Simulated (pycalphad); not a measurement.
## Phase fractions of Al-1.526Mg-27.63Cu (wt.%)

Computed with pycalphad from the COST 507 light-alloy database (1999), at 1 atm. The data set is of 1999 and partly superseded. Phase fractions are per mole of atoms. Kinetics are ignored, which matters at the lower temperatures.

| T (K) | liquid | fcc | ALCU_THETA | SPHASE |
|---|---|---|---|---|
| 850 | 1.000 | - | - | - |
| 800 | 0.259 | 0.479 | 0.261 | - |
| 750 | - | 0.601 | 0.382 | 0.017 |
| 700 | - | 0.584 | 0.379 | 0.038 |
| 650 | - | 0.575 | 0.374 | 0.052 |
| 600 | - | 0.569 | 0.369 | 0.062 |
| 550 | - | 0.566 | 0.365 | 0.069 |
| 500 | - | 0.564 | 0.362 | 0.074 |
| 450 | - | 0.563 | 0.360 | 0.077 |
| 400 | - | 0.563 | 0.358 | 0.079 |
| 350 | - | 0.562 | 0.358 | 0.080 |

Database names, with the compositions (at.%) that they take in these runs: ALCU_THETA: Al 67 Cu 32; SPHASE: Al 50 Mg 25 Cu 25.
